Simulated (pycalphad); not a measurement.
All values are pycalphad results on the COST 507 light-alloy database (1999) (1 atm), not direct measurements. The database dates from 1999; later assessments differ in places, in temperatures and in the compounds included. Phase fractions are per mole of atoms. Kinetics are ignored, which matters at the lower temperatures.

Task: Give the equilibrium state of Cu-0.37Mg (at.%) at 77 °C.

Result: FCC_A1, fraction 1.000, with 0.37 Mg at.%; LAVES_C15, fraction 0.000, with 33.3 Mg at.%.

Task: Give the equilibrium state of Cu-0.37Mg (at.%) at 1077 °C.

Result: 
```
T = 1350.00 K, P = 101325 Pa, N = 1 mol of atoms
G = -71099 J/mol, H = 35362 J/mol, S = 78.86 J/(mol K)  (SER reference)
chemical potentials (J/mol): Cu -70735, Mg -169218
phase             fraction      x(Cu)      x(Mg)
FCC_A1              0.5126     0.9995   0.000535
LIQUID              0.4874     0.9930     0.0070
```

Database names, with the compositions (at.%) that they take in these runs: LAVES_C15: Cu 67 Mg 33. FCC_A1 is fcc.
